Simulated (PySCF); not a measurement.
Gas-phase reaction: 2 GeF₃ + 4 I₂ → 2 GeI₄ + 3 F₂

Computed with PySCF (xtb for GFN2) and rigid-rotor harmonic-oscillator thermochemistry at 1 bar. † marks an energy on the PBE0/def2-TZVP geometry and frequencies; other levels use their own. MP2 freezes the core. Open shells (unrestricted): GeF₃ (multiplicity 2); the rest are closed-shell singlets. GFN2 has no spin-polarisation term. B3LYP is the form with VWN-RPA correlation. I: scalar-relativistic def2 core potential, no spin-orbit coupling. Ge: all electrons, no relativistic terms. GeF₃: computed as isolated molecules; such fragments, hydroxides, amides, oligomers or adducts are transient or little studied in the gas. MP2 isn't extrapolated to the basis-set limit; its ΔH°(298 K) is 1039.2 kJ in def2-SVP and 1047.2 kJ in def2-TZVPP. The harmonic model lacks anharmonicity and excited electronic states, which grow with temperature; levels with a mode under 35 cm⁻¹ are left out. Soft modes under 120 cm⁻¹ make the harmonic entropy rough for GeI₄.

```tsv
level	ΔE electronic, kJ	ΔH°(298 K), kJ	ΔS°(298 K), J/K	ΔG°(800 K), kJ
B3LYP/def2-TZVP†	1136	1139	-172	1272
BLYP/def2-TZVP†	1115	1119	-172	1252
GFN2-xTB	880	887	-211	1054
HF/def2-TZVP†	1327	1331	-172	1464
MP2/def2-SVP†	1036	1039	-172	1172
MP2/def2-TZVPP†	1043	1047	-172	1180
PBE/def2-SVP	964	967	-172	1100
PBE0/def2-SVP†	987	991	-172	1124
PBE0/def2-TZVP	1061	1064	-172	1198
r2SCAN/def2-TZVP†	1069	1073	-172	1206
ωB97M-V/def2-TZVP†	1072	1075	-172	1208
```
ΔH° is lowest at GFN2-xTB and highest at HF/def2-TZVP†. No reference value is set beside these.
